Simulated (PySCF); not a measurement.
Gas-phase reaction: C3H7 (n-propyl) + 5 H = 3 CH4

Method: PySCF energies plus ideal-gas RRHO corrections (1 bar). The comparison is the NASA 1993 polynomial table, which mixes measured and estimated data. † marks an energy on the PBE0/def2-TZVP geometry and frequencies. MP2 freezes the core. Open shells (unrestricted): C3H7 (n-propyl) (multiplicity 2), H (multiplicity 2); the rest are closed-shell singlets. No R ln 2 is added for the mirror-image form of C3H7 (n-propyl). MP2 isn't extrapolated to the basis-set limit; its ΔH°(298 K) is -1301.4 kJ in def2-SVP and -1354.3 kJ in def2-TZVPP. The harmonic model lacks anharmonicity and excited electronic states, which grow with temperature; levels with a mode under 35 cm⁻¹ are left out. Internal rotation in C3H7 (n-propyl) is treated as a harmonic vibration of one conformer, which makes the entropy rough. The table's entry may be an old estimate for C3H7 (n-propyl) (not checked at source).

ΔH° and ΔS° at 298 K: table -1414 kJ, -304 J/K; BLYP/def2-TZVP† -1409 kJ, -303 J/K; MP2/def2-SVP† -1301 kJ, -303 J/K; MP2/def2-TZVPP† -1354 kJ, -303 J/K.

**Question.** With the heat capacities included, give log10 K at 600, 800, 1000, 1400, 1800 K for each.

**Answer.** 
| T (K) | table | BLYP/def2-TZVP† | MP2/def2-SVP† | MP2/def2-TZVPP† |
|---|---|---|---|---|
| 600 | 106.5 | 106.0 | 96.7 | 101.3 |
| 800 | 75.2 | 74.8 | 67.7 | 71.2 |
| 1000 | 56.2 | 55.8 | 50.2 | 53.0 |
| 1400 | 34.3 | 33.9 | 29.9 | 31.9 |
| 1800 | 22.1 | 21.6 | 18.5 | 20.1 |
Ten kJ in ΔG° is worth 0.87 decades in K at 600 K and 0.29 at 1800 K. Holding ΔH° and ΔS° at their 298 K values would give 25.2 (table), 25.0 (BLYP/def2-TZVP†), 21.9 (MP2/def2-SVP†) at 1800 K.
